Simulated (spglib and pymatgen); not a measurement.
Space group P-62m (No. 189); a = b = 7.1515 Å, c = 3.8207 Å, α = β = 90.00°, γ = 120.00°

```tsv
atom	site	symmetry	x	y	z
Tm	3f	m2m	0.0000	0.5962	0.0000
Zn	3g	m2m	0.7479	0.7479	0.5000
Pd	1a	-62m	0.0000	0.0000	0.0000
Pd	2d	-6..	0.3333	0.6667	0.5000
```

### Question
Compute the powder pattern for Cu Kα radiation (λ = 1.54184 Å).

### Answer
Simulated powder pattern, Cu Kα, λ = 1.54184 Å (kinematic, ideal powder, no thermal factors, no anomalous dispersion; the 30 strongest lines at most, above 1 %, up to 2θ = 90°):

| 2θ (°) | I/Imax (%) | hkl |
|---|---|---|
| 23.28 | 4.5 | (0001) |
| 24.90 | 16 | (1 1 -2 0) |
| 28.83 | 12 | (2 0 -2 0) |
| 34.35 | 100 | (1 1 -2 1) |
| 37.38 | 86 | (2 0 -2 1) |
| 38.46 | 35 | (2 1 -3 0) |
| 43.85 | 35 | (3 0 -3 0) |
| 45.44 | 20 | (2 1 -3 1) |
| 47.60 | 23 | (0002) |
| 51.09 | 5.1 | (2 2 -4 0) |
| 53.33 | 16 | (3 1 -4 0) |
| 54.46 | 4.0 | (1 1 -2 2) |
| 56.61 | 3.9 | (2 0 -2 2) |
| 56.86 | 3.6 | (2 2 -4 1) |
| 58.95 | 20 | (3 1 -4 1) |
| 62.78 | 16 | (2 1 -3 2) |
| 66.71 | 19 | (3 0 -3 2) |
| 69.56 | 3.1 | (4 1 -5 0) |
| 70.74 | 25 | (3 2 -5 1) |
| 72.40 | 3.5 | (2 2 -4 2) |
| 74.25 | 12 | (3 1 -4 2) |
| 74.47 | 4.8 | (4 1 -5 1) |
| 76.98 | 5.1 | (5 0 -5 0) |
| 79.97 | 8.7 | (1 1 -2 3) |
| 81.73 | 12 | (5 0 -5 1) |
| 81.77 | 8.6 | (2 0 -2 3) |
| 82.40 | 5.6 | (4 2 -6 0) |
| 87.08 | 5.8 | (4 2 -6 1) |
| 87.12 | 2.9 | (2 1 -3 3) |
| 88.65 | 3.3 | (4 1 -5 2) |

Structure: Materials Project mp-1079471, relaxed with DFT. By spglib and pymatgen, symprec 0.01 Å.
